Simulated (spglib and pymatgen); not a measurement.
Simulated powder pattern, Cu Kα, λ = 1.54184 Å (kinematic, ideal powder, no thermal factors, no anomalous dispersion; the 14 strongest lines at most, above 1 %, up to 2θ = 90°):

```tsv
2θ (°)	I/Imax (%)
26.13	11
26.76	7.8
29.85	100
37.75	41
39.64	11
47.25	33
48.47	16
54.79	9.3
56.90	17
61.04	9.5
62.00	9.7
63.33	15
77.00	14
81.47	9.1
```

### Question
Pick the candidate that matches the pattern.
(A) TbHSe, P-6m2 (No. 187), a = b = 3.8510 Å, c = 3.9204 Å, α = β = 90.00°, γ = 120.00°
(B) Tb2SeO2, P-3m1 (No. 164), a = b = 3.8472 Å, c = 6.8210 Å, α = β = 90.00°, γ = 120.00°
(C) Tb2TeO2, I4/mmm (No. 139), a = b = 3.9307 Å, c = 12.4961 Å, α = β = γ = 90.00°
(D) Tb4Se3N2, C2/m (No. 12), a = 13.3342 Å, b = 3.9373 Å, c = 10.3089 Å, α = γ = 90.00°, β = 129.74°

### Answer
B, Tb2SeO2, P-3m1 (No. 164), a = b = 3.8472 Å, c = 6.8210 Å, α = β = 90.00°, γ = 120.00°

Other candidates: TbHSe, DFT-relaxed, Materials Project mp-1207080; Tb2TeO2, DFT-relaxed, Materials Project mp-16036; Tb4Se3N2, DFT-relaxed, Materials Project mp-30291.

Structure: Materials Project mp-755340, relaxed with DFT. By spglib and pymatgen, symprec 0.01 Å.
